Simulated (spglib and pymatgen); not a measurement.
Space group Pnma (No. 62); a = 9.485 Å, b = 3.174 Å, c = 9.577 Å, α = 90.00°, β = 90.00°, γ = 90.00°

```json
[
 {"atom": "Fe", "site": "4c", "symmetry": ".m.", "x": "0.3984", "y": "0.2500", "z": "0.1854"},
 {"atom": "Fe", "site": "4c", "symmetry": ".m.", "x": "0.1183", "y": "0.7500", "z": "0.0665"},
 {"atom": "B", "site": "4c", "symmetry": ".m.", "x": "0.1681", "y": "0.7500", "z": "0.3704"},
 {"atom": "O", "site": "4c", "symmetry": ".m.", "x": "0.0257", "y": "0.7500", "z": "0.3723"},
 {"atom": "O", "site": "4c", "symmetry": ".m.", "x": "0.4944", "y": "0.2500", "z": "0.3868"},
 {"atom": "O", "site": "4c", "symmetry": ".m.", "x": "0.2420", "y": "0.7500", "z": "0.2437"},
 {"atom": "O", "site": "4c", "symmetry": ".m.", "x": "0.2441", "y": "0.7500", "z": "0.4976"}
]
```

Question: Generate every atomic position in the conventional cell.

Answer: 28 atoms, in fractional coordinates:

| atom | x | y | z |
|---|---|---|---|
| Fe | 0.1016 | 0.7500 | 0.6854 |
| Fe | 0.3984 | 0.2500 | 0.1854 |
| Fe | 0.6016 | 0.7500 | 0.8146 |
| Fe | 0.8984 | 0.2500 | 0.3146 |
| Fe | 0.1183 | 0.7500 | 0.0665 |
| Fe | 0.3817 | 0.2500 | 0.5665 |
| Fe | 0.6183 | 0.7500 | 0.4335 |
| Fe | 0.8817 | 0.2500 | 0.9335 |
| B | 0.1681 | 0.7500 | 0.3704 |
| B | 0.3319 | 0.2500 | 0.8704 |
| B | 0.6681 | 0.7500 | 0.1296 |
| B | 0.8319 | 0.2500 | 0.6296 |
| O | 0.0257 | 0.7500 | 0.3723 |
| O | 0.4743 | 0.2500 | 0.8723 |
| O | 0.5257 | 0.7500 | 0.1277 |
| O | 0.9743 | 0.2500 | 0.6277 |
| O | 0.0056 | 0.7500 | 0.8868 |
| O | 0.4944 | 0.2500 | 0.3868 |
| O | 0.5056 | 0.7500 | 0.6132 |
| O | 0.9944 | 0.2500 | 0.1132 |
| O | 0.2420 | 0.7500 | 0.2437 |
| O | 0.2580 | 0.2500 | 0.7437 |
| O | 0.7420 | 0.7500 | 0.2563 |
| O | 0.7580 | 0.2500 | 0.7563 |
| O | 0.2441 | 0.7500 | 0.4976 |
| O | 0.2559 | 0.2500 | 0.9976 |
| O | 0.7441 | 0.7500 | 0.0024 |
| O | 0.7559 | 0.2500 | 0.5024 |

The structure is the DFT-relaxed one (GGA, GGA+U or r2SCAN) of Materials Project entry mp-20302. Analysis: spglib and pymatgen, 0.01 Å.
